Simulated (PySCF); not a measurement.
Gas-phase reaction: SiCl2F2 + 2 ClF ⇌ SiF4 + 2 Cl2

Method: PySCF energies (xtb for GFN2) plus ideal-gas RRHO corrections (1 bar). † marks an energy on the PBE0/def2-TZVP geometry and frequencies; other levels use their own. MP2 and CCSD(T) freeze the core. All species are closed-shell singlets. MP2 isn't extrapolated to the basis-set limit; its ΔH°(298 K) is -327.8 kJ in def2-SVP and -369.9 kJ in def2-TZVPP. CCSD(T) isn't extrapolated to the basis-set limit; its ΔH°(298 K) is -321.5 kJ in def2-SVP and -360.6 kJ in def2-TZVPP. The harmonic model lacks anharmonicity and excited electronic states, which grow with temperature; levels with a mode under 35 cm⁻¹ are left out.

| level | ΔE electronic, kJ | ΔH°(298 K), kJ | ΔS°(298 K), J/K | ΔG°(2000 K), kJ |
|---|---|---|---|---|
| CCSD(T)/def2-SVP† | -324 | -322 | -29 | -259 |
| GFN2-xTB | -339 | -335 | -28 | -272 |
| HF/def2-TZVP† | -392 | -390 | -29 | -327 |
| MP2/def2-SVP† | -330 | -328 | -29 | -265 |
| PBE/def2-TZVP† | -333 | -330 | -29 | -267 |
| LDA/def2-TZVP† | -343 | -340 | -29 | -278 |
ΔH° is lowest at HF/def2-TZVP† and highest at CCSD(T)/def2-SVP†. No reference value is set beside these.
